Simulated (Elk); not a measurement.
```yaml
crystal:
  lattice:
    - [0.00000, 2.51576, 2.51576]
    - [2.51576, 0.00000, 2.51576]
    - [2.51576, 2.51576, 0.00000]
  atoms:
    - { symbol: Sr, position: [0.00974, 0.00974, 0.99026] }
    - { symbol: O, position: [0.50000, 0.50000, 0.50000] }
```

Level of theory: PBEsol, all-electron FP-LAPW, Elk's shipped species files, APW+lo basis with extra local orbitals run with Elk 10.2.4.

The set-up and first iterations of an Elk log for SrO (I4mm, 2 atoms in the cell):

```
│ Elk code version 10.2.4 │

All units are atomic (Hartree, Bohr, etc.)

│ Ground-state run starting from atomic densities │

Lattice vectors :
   0.000000000       4.754093616       4.754093616
   4.754093616       0.000000000       4.754093616
   4.754093616       4.754093616       0.000000000

Unit cell volume      :    214.8984010
Brillouin zone volume :    1.154267376

Muffin-tin inner radius fraction :   0.1000000000E-01

Nuclei treated as point charges

Species :    1 (Sr)
 parameters loaded from : Sr.in
 name : strontium
 nuclear charge    :   -38.00000000
 electronic charge :    38.00000000
 atomic mass :    159721.4890
 muffin-tin radius :    2.600000000
 number of radial points in muffin-tin :   1199
 atomic positions (lattice), magnetic fields (Cartesian) :
   1 :   0.00000000  0.00000000  0.00000000    0.00000000  0.00000000  0.00000000

Species :    2 (O)
 parameters loaded from : O.in
 name : oxygen
   [... lines left out ...]
 using average radius
Maximum |G+k| for APW functions       :    4.809090909
Maximum (1/2)|G+k|²                   :    11.56367769
Maximum |G| for potential and density :    18.00000000
 potential will be trimmed for |G| > 2 gkmax
Constant for pseudocharge density :   12
Radial integration step length :    2

G-vector grid sizes :     40    40    40
Number of G-vectors :    21187

Maximum angular momentum used for
 APW functions                      :   10
 outer part of muffin-tin           :    8
 inner part of muffin-tin           :    4

Total nuclear charge    :   -46.00000000
Total core charge       :    30.00000000
Total valence charge    :    16.00000000
Total excess charge     :    0.000000000
Total electronic charge :    46.00000000

Effective Wigner radius, rₛ :    1.037040174

Number of empty states         :    8
Total number of valence states :   16
Total number of core states    :   30

Conduction state local-orbitals added automatically
Total number of local-orbitals :  199

Exchange-correlation functional :     22     0     0
 PBEsol, Phys. Rev. Lett. 100, 136406 (2008)
 gradient requirement :    1
 generalised gradient approximation (GGA)

Smearing type :    3
 Fermi-Dirac
Smearing width :   0.1837470000E-02
Effective electronic temperature (K) :    580.2271348

Mixing type :    3
 Broyden mixing, J. Phys. A: Math. Gen. 17, L317 (1984)

Kohn-Sham potential initialised from atomic data
│ Self-consistent loop started │
│ Loop number : 1 │
 total energy                :     -3260.06752857
│ Loop number : 2 │
 total energy                :     -3260.02408320
RMS change in Kohn-Sham potential (target) :   0.7779120740     (  0.1000000000E-05)
Absolute change in total energy (target)   :   0.4344536734E-01 (  0.1000000000E-03)
│ Loop number : 3 │
 total energy                :     -3259.95221205
RMS change in Kohn-Sham potential (target) :   0.7682359355     (  0.1000000000E-05)
Absolute change in total energy (target)   :   0.8273249988E-01 (  0.1000000000E-03)
│ Loop number : 4 │
 total energy                :     -3256.79127029
RMS change in Kohn-Sham potential (target) :   0.3927669849     (  0.1000000000E-05)
Absolute change in total energy (target)   :    3.181624876     (  0.1000000000E-03)
│ Loop number : 5 │
 total energy                :     -3254.67375340
RMS change in Kohn-Sham potential (target) :   0.1460012332     (  0.1000000000E-05)
Absolute change in total energy (target)   :    2.912923116     (  0.1000000000E-03)
│ Loop number : 6 │
 total energy                :     -3253.77163918
RMS change in Kohn-Sham potential (target) :   0.5390696656E-01 (  0.1000000000E-05)
Absolute change in total energy (target)   :    1.630344999     (  0.1000000000E-03)
│ Loop number : 7 │
 total energy                :     -3253.25226755
RMS change in Kohn-Sham potential (target) :   0.7862196434E-01 (  0.1000000000E-05)
   [... lines left out ...]
```

Task: Will this run converge, and how will it end?

Result: The run ended unconverged after 100 iterations. It gives no final result for the task that was set. The log goes on:

```
 total energy                :     -3253.04590424
RMS change in Kohn-Sham potential (target) :   0.1482466547E-01 (  0.1000000000E-05)
   [... lines left out ...]
RMS change in Kohn-Sham potential (target) :   0.6875955793     (  0.1000000000E-05)
Absolute change in total energy (target)   :   0.6879224817     (  0.1000000000E-03)
│ Loop number : 98 │
 total energy                :     -3253.02947815
RMS change in Kohn-Sham potential (target) :   0.1023346451     (  0.1000000000E-05)
Absolute change in total energy (target)   :   0.6257986696E-01 (  0.1000000000E-03)
│ Loop number : 99 │
 total energy                :     -3252.58537509
RMS change in Kohn-Sham potential (target) :    1.158376990     (  0.1000000000E-05)
Absolute change in total energy (target)   :   0.4284580984     (  0.1000000000E-03)
│ Loop number : 100 │
Reached self-consistent loops maximum

Energies :
 Fermi                       :     0.278519512829
 total energy                :     -3253.17665688

Density of states at Fermi energy :   0.5441884486E-07
 (states/Hartree/unit cell)

Estimated indirect band gap :   0.1427930480
 from k-point      1 to k-point      4
Estimated direct band gap   :   0.1457795709
 at k-point      4

Charges :
 core                        :    30.00000000
 valence                     :    16.00000000
 interstitial                :    2.134717122
 muffin-tins (core leakage)
  species :    1 (Sr)
   atom    1                 :    36.12931486     (  0.2957503501E-04)
  species :    2 (O)
   atom    1                 :    7.735968020     (  0.1035166353E-07)
 total in muffin-tins        :    43.86528288
 total calculated charge     :    45.99977567
 total charge                :    46.00000000
 error                       :   0.2243314398E-03

│ Self-consistent loop stopped │

   [... lines left out ...]
   IBS                       :     0.00000000    0.00000000   -0.01391111
   total force               :     0.00000000    0.00000000   -0.00130328
   total magnitude           :     0.00130328
 species :    2 (O)
  atom :    1
   Hellmann-Feynman          :    -0.00000000    0.00000000    0.00021756
   IBS                       :     0.00000000    0.00000000    0.00108572
   total force               :     0.00000000    0.00000000    0.00130328
   total magnitude           :     0.00130328
```

The starting cell has typed, rounded lattice constants, without a prior relaxation at this level. Its lattice was rescaled by up to half a per cent. One atom was moved a little off its site on purpose. For this run, on top of that: lattice scaled by 0.98. Values depend on the basis (sphere radii, cutoffs, local orbitals), which need not be converged.

The run was DFT, PBEsol, all-electron FP-LAPW, Elk's shipped species files, APW+lo basis with extra local orbitals. Main settings of its input:

| setting | value |
|---|---|
| xctype | 22 |
| rgkmax | 10.58 |
| swidth | 0.00183747 Ha |
| ngridk | 3 3 3 |
| tforce | true |
| gmaxvr | 18 1/bohr |
| lmaxapw | 10 |
| lmaxo | 8 |
| nxlo | 2 |
| lorbcnd | true |
| lradstp | 2 |
| nrmtscf | 2 |
